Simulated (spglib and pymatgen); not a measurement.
# TmAlB4 in Pbam

```cif
data_Al4B16Tm4
_chemical_formula_sum 'Tm4 Al4 B16'
_space_group_name_H-M_alt 'Pbam'
_space_group_IT_number 55
_space_group_name_Hall '-P 2 2ab'
_cell_length_a 5.92192
_cell_length_b 11.48102
_cell_length_c 3.52111
_cell_angle_alpha 90.000
_cell_angle_beta 90.000
_cell_angle_gamma 90.000
loop_
_atom_site_label
_atom_site_type_symbol
_atom_site_symmetry_multiplicity
_atom_site_Wyckoff_symbol
_atom_site_fract_x
_atom_site_fract_y
_atom_site_fract_z
_atom_site_occupancy
Tm1 Tm 4 g 0.12966 0.15011 0.00000 1
Al1 Al 4 g 0.13810 0.40980 0.00000 1
B1 B 4 h 0.29038 0.31240 0.50000 1
B2 B 4 h 0.36688 0.46924 0.50000 1
B3 B 4 h 0.38564 0.04699 0.50000 1
B4 B 4 h 0.47374 0.19289 0.50000 1
```

Question: Do the factor-group analysis of the Γ-point phonons.

Answer: Point group mmm, 24 atoms in the primitive cell, 72 modes. Γ = 12Ag + 12B1g + 6B2g + 6B3g + 6Au + 6B1u + 12B2u + 12B3u. Acoustic: B1u + B2u + B3u. IR active: 5B1u + 11B2u + 11B3u. Raman active: 12Ag + 12B1g + 6B2g + 6B3g. Silent: 6Au. (Labels as in phonopy's character tables, standard setting.)

The structure is the DFT-relaxed one (GGA, GGA+U or r2SCAN) of Materials Project entry mp-1191390. By spglib and pymatgen, symprec 0.01 Å.
